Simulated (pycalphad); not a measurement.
Source of the numbers: pycalphad with the COST 507 light-alloy database (1999); pressure 1 atm. The database dates from 1999; later assessments differ in places, in temperatures and in the compounds included. Phase fractions are per mole of atoms. Diffusion is slow at the low end, where real alloys seldom reach equilibrium.

Task: Give the equilibrium state of Al-0.38Mg-0.22Cu (at.%) at 227 °C.

Result: FCC_A1, fraction 0.995, with 0.28 Mg, 0.07 Cu at.%; SPHASE, fraction 0.004, with 25.0 Mg, 25.0 Cu at.%; ALCU_THETA, fraction 0.001, with no Mg, 33.3 Cu at.%.

Task: Give the equilibrium state of Al-0.38Mg-0.22Cu (at.%) at 187 °C.

Result: FCC_A1, fraction 0.992, with 0.19 Mg, 0.03 Cu at.%; SPHASE, fraction 0.008, with 25.0 Mg, 25.0 Cu at.%.

Database names, with the compositions (at.%) that they take in these runs: ALCU_THETA: Al 67 Cu 33; SPHASE: Al 50 Mg 25 Cu 25. FCC_A1 is fcc. An entry "none" or "no" means that the model of the phase leaves that element out.
